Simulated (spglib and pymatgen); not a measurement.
Simulated powder pattern, Fe Kα, λ = 1.93735 Å (kinematic, ideal powder, no thermal factors, no anomalous dispersion; the 14 strongest lines at most, above 1 %, up to 2θ = 90°):

```tsv
2θ (°)	I/Imax (%)
30.77	32
34.09	71
38.62	100
53.58	38
57.90	33
63.07	16
64.08	7.1
67.00	25
68.92	11
71.78	18
82.81	12
85.55	8.6
```

Pick the candidate that matches the pattern.
A) TlIn, R-3m, hexagonal axes (No. 166), a = b = 3.4128 Å, c = 16.7263 Å, α = β = 90.00°, γ = 120.00°
B) NaTl, Cmce (No. 64), a = 13.2086 Å, b = 13.8712 Å, c = 7.6683 Å, α = β = γ = 90.00°
C) YbTl, Pm-3m (No. 221), a = b = c = 3.8599 Å, α = β = γ = 90.00°
D) TlS, R-3m, hexagonal axes (No. 166), a = b = 4.0027 Å, c = 21.9106 Å, α = β = 90.00°, γ = 120.00°

D, TlS, R-3m, hexagonal axes (No. 166), a = b = 4.0027 Å, c = 21.9106 Å, α = β = 90.00°, γ = 120.00°

Other candidates: YbTl, DFT-relaxed, Materials Project mp-11576; NaTl, DFT-relaxed, Materials Project mp-1192187; TlIn, DFT-relaxed, Materials Project mp-1216527.

Structure: Materials Project mp-998912, relaxed with DFT. By spglib and pymatgen, symprec 0.01 Å.
